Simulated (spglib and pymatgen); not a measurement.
```cif
data_PbYb
_chemical_formula_sum 'Yb1 Pb1'
_space_group_name_H-M_alt 'P4/mmm'
_space_group_IT_number 123
_space_group_name_Hall '-P 4 2'
_cell_length_a 3.56486
_cell_length_b 3.56486
_cell_length_c 4.58198
_cell_angle_alpha 90.000
_cell_angle_beta 90.000
_cell_angle_gamma 90.000
loop_
_atom_site_label
_atom_site_type_symbol
_atom_site_symmetry_multiplicity
_atom_site_Wyckoff_symbol
_atom_site_fract_x
_atom_site_fract_y
_atom_site_fract_z
_atom_site_occupancy
Yb1 Yb 1 d 0.50000 0.50000 0.50000 1
Pb1 Pb 1 a 0.00000 0.00000 0.00000 1
```

Q: Decompose the zone-centre vibrations into irreducible representations and say which are IR or Raman active.

A: Point group 4/mmm, 2 atoms in the primitive cell, 6 modes. Γ = 2A2u + 2Eu. Acoustic: A2u + Eu. IR active: A2u + Eu. Raman active: none. Silent: none. (Labels as in phonopy's character tables, standard setting.)

Coordinates from mp-2673 of the Materials Project (computed, not measured). By spglib and pymatgen, symprec 0.01 Å.
